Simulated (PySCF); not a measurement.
Gas-phase reaction: 2 InH + 3 Br₂ → 2 InBr₃ + 2 H

Energies from PySCF, thermal terms from the rigid-rotor harmonic-oscillator model, ideal gas at 1 bar. † marks an energy on the PBE0/def2-TZVP geometry and frequencies. CCSD(T) freezes the core. Open shells (unrestricted): H (multiplicity 2); the rest are closed-shell singlets. In: scalar-relativistic def2 core potential, no spin-orbit coupling. Br: all electrons, no relativistic terms. InH: computed as isolated molecules; such fragments, hydroxides, amides, oligomers or adducts are transient or little studied in the gas. CCSD(T) isn't extrapolated to the basis-set limit.

| level | ΔH°(298 K), kJ |
|---|---|
| CCSD(T)/def2-TZVPP† | ? |
| HF/def2-TZVP† | ? |
| PBE/def2-TZVP† | -536 |
| r2SCAN/def2-TZVP† | -633 |
| ωB97M-V/def2-TZVP† | -599 |
| ωB97X-V/def2-TZVP† | ? |

Question: What belongs in the gaps?

Answer: 
- CCSD(T)/def2-TZVPP†, ΔH°(298 K), kJ: -609
- HF/def2-TZVP†, ΔH°(298 K), kJ: -751
- ωB97X-V/def2-TZVP†, ΔH°(298 K), kJ: -623
